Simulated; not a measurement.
DFT, PBE, plane waves, the program's default PAW files: Rb2Ni3S4, atoms displaced (from the phase in space group 69, mp-1079718) (S4Ni3Rb2), 9 atoms, spin-polarised from a ferromagnetic start (2 μB on Ni), ending non-magnetic. Basis and mesh were picked for this test and aren't claimed converged.

```yaml
cell: 8.49, 7.48, 5.77 Å; 78.5, 59.7, 41.8°
distance_to_the_nearest_atom: 2.16 to 3.39 Å
task: single point
k mesh: 4×4×4
hamiltonian.xc: pbe
kind_of_files: paw
scf.occupations.method: fermi_dirac
scf.occupations.width: 0.05 eV
output.forces: true
magnetization.spin_polarized: true
binding of workers (--pin): off
k-point pools (--kpoint-pools): 1
memory maximum (--max-ram): 8GiB
accuracy: medium (default)
basis.precision: auto (default)
basis.xc_grid: 2 (default)
scf.mixing.algorithm: auto (default)
scf.mixing.preconditioner: auto (default)
scf.convergence.dr2_threshold: 1e-07 (default)
scf.lower_state_search: light (default)
k-points after symmetry (for each spin): 36
bands_at_the_start: 62
electrons: 96
plane waves at Γ: 3919
cutoff (eV): 420
FFT grid: 60×50×40
symmetry_operations: 1
```

One run each.

All on 4 threads. Base settings, kept where nothing else is said: scf.eigensolver.kind = auto (default), scf.eigensolver.mixed_precision = false (default), scf.eigensolver.cushion = auto (default), scf.eigensolver.full_accuracy = false (default), scf.algorithm = auto (default) (scf.eigensolver.max_subspace_factor, scf.eigensolver.real_solve not set). The settings tried:
- scf.eigensolver.real_solve = false
- scf.eigensolver.kind = davidson, scf.eigensolver.cushion = true
- scf.algorithm = density_mixing
- scf.eigensolver.kind = davidson, scf.eigensolver.max_subspace_factor = 6
- scf.algorithm = direct_min
- the base settings
- scf.eigensolver.kind = davidson, scf.eigensolver.mixed_precision = true
- scf.eigensolver.mixed_precision = true
- scf.eigensolver.kind = davidson
- scf.eigensolver.full_accuracy = true
- scf.eigensolver.kind = davidson, scf.eigensolver.max_subspace_factor = 2

Problem. Which settings need the fewest applications of H to a band, which the most, and do any fail to converge?

Solution. Fewest applications of H to a band, with those close behind: scf.eigensolver.real_solve = false (123579); the base settings (123805); scf.algorithm = density_mixing (123805). Most among those that reach the base run's result: scf.algorithm = direct_min (471673). All converged.

| setting | applications of H to a band | SCF iterations (all cycles of the run, searches included) | end |
|---|---|---|---|
| scf.eigensolver.real_solve = false | 123579 | 15 | converged |
| the base settings | 123805 | 15 | converged |
| scf.algorithm = density_mixing | 123805 | 15 | converged |
| scf.eigensolver.kind = davidson | 200906 | 16 | converged |
| scf.eigensolver.kind = davidson, scf.eigensolver.max_subspace_factor = 6 | 200906 | 16 | converged |
| scf.eigensolver.kind = davidson, scf.eigensolver.cushion = true | 202522 | 16 | converged |
| scf.eigensolver.kind = davidson, scf.eigensolver.mixed_precision = true | 220225 | 16 | converged |
| scf.eigensolver.mixed_precision = true | 220225 | 16 | converged |
| scf.eigensolver.kind = davidson, scf.eigensolver.max_subspace_factor = 2 | 267943 | 19 | converged |
| scf.eigensolver.full_accuracy = true | 388820 | 16 | converged |
| scf.algorithm = direct_min | 471673 | 14 | converged |

An iteration's cost differs between solvers, so these counts don't give the time.

Keys are those of the program.
